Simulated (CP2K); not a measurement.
The C K edge of methoxyacetylene was computed by TDDFT (CP2K XAS_TDP, aug-cc-pVDZ, TDA) at these levels: PBEh(45%), PBEh(45%) + GW2X and PBEh(60%). The first three lines of C1 (bonded to C and H) with a strength over 0.0015, energy in eV and strength:

| run | first | second | third |
| --- | --- | --- | --- |
| 1 | 286.28 (0.055) | 287.05 (0.051) | 288.71 (0.004) |
| 2 | 282.27 (0.046) | 282.99 (0.042) | 284.51 (0.010) |
| 3 | 288.26 (0.045) | 288.97 (0.041) | 290.49 (0.010) |

Question: Which run is which?

Run 1: PBEh(60%) (60 % exact exchange). Run 2: PBEh(45%) (45 % exact exchange). Run 3: PBEh(45%) + GW2X (45 % exact exchange). Self-interaction lifts the core level, so the uncorrected lines rise with the share of exact exchange. The GW2X run keeps the spacings of its parent: 0.71 eV between the first two lines in run 3, 0.72 eV in run 2. Its shift is +5.99 eV, since the Kohn–Sham level at this share of exchange lies that far above the quasiparticle level.

Wall times in the study that this comes from, which may hold more runs than are used here (CP2K, core-level spectrum, C3H4O, 8 atoms, basis aug-cc-pVDZ), all on 2 threads of Arm Neoverse V1, shared host:

| level | runs | wall time |
| --- | --- | --- |
| PBEh(45%), all-electron | 2 | 22 to 70 s each |
| PBEh(60%), all-electron | 1 | 61 s |

[Hosts, paths, dates, database ids (printed as entryN), source tags and the programs' standing remarks are cut or masked in the printed files.]
